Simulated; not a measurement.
Reaction (SMILES): C=CCN(C)[SiH3] + 6 [H][H] (H2) → 4 C (CH4) + N (NH3) + [SiH4] (SiH4)
Structures are relaxed separately at B3LYP-D3(BJ)/def2-TZVP, one conformer each, not searched for the lowest.

Wanted: energy of full hydrogenation (electronic energy difference), in eV. Correlated levels leave the core frozen unless marked. No spin-orbit coupling. Non-relativistic. Basis-set limits of correlation are two-point, X^-3; Hartree-Fock from the larger set.

| level | program | energy of full hydrogenation (eV) |
|---|---|---|
| BLYP-D3(BJ)/def2-TZVPD | unnamed code + dftd3 | -4.54 |
| revPBE/def2-TZVPD | unnamed code | -5.05 |
| r2SCAN/def2-TZVPD | unnamed code | -4.94 |
| B97M-V/def2-TZVPD | unnamed code | -5.21 |
| B3LYP/def2-TZVPD | unnamed code | -5.19 |
| PBE0-D4/def2-TZVP | unnamed code + dftd4 | -4.99 |
| wB97X/def2-TZVPD | unnamed code | -5.24 |

Question: Estimate the value at CCSD(T)/CBS(cc-pV(T+d)Z,cc-pV(Q+d)Z) as computed with an electronic-structure code.

Answer: -4.83 eV, so wB97X/def2-TZVPD differs from it by -0.41 eV.
